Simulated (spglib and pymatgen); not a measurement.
Space group Fm-3m (No. 225); a = 8.4574 Å, b = 8.4574 Å, c = 8.4574 Å, α = 90.00°, β = 90.00°, γ = 90.00°

```tsv
atom	site	symmetry	x	y	z
K	8c	-43m	0.2500	0.2500	0.2500
Na	4b	m-3m	0.5000	0.5000	0.5000
Fe	4a	m-3m	0.0000	0.0000	0.0000
F	24e	4m.m	0.0000	0.0000	0.2317
```

Question: How many optical modes are there at Γ, of which symmetry, and which show in IR and Raman spectra?

Answer: Point group m-3m, 10 atoms in the primitive cell, 30 modes. Γ = A1g + Eg + T1g + 2T2g + 5T1u + T2u. Acoustic: T1u. IR active: 4T1u. Raman active: A1g + Eg + 2T2g. Silent: T1g + T2u. (Labels as in phonopy's character tables, standard setting.)

Coordinates from mp-558674 of the Materials Project (computed, not measured). By spglib and pymatgen, symprec 0.01 Å.
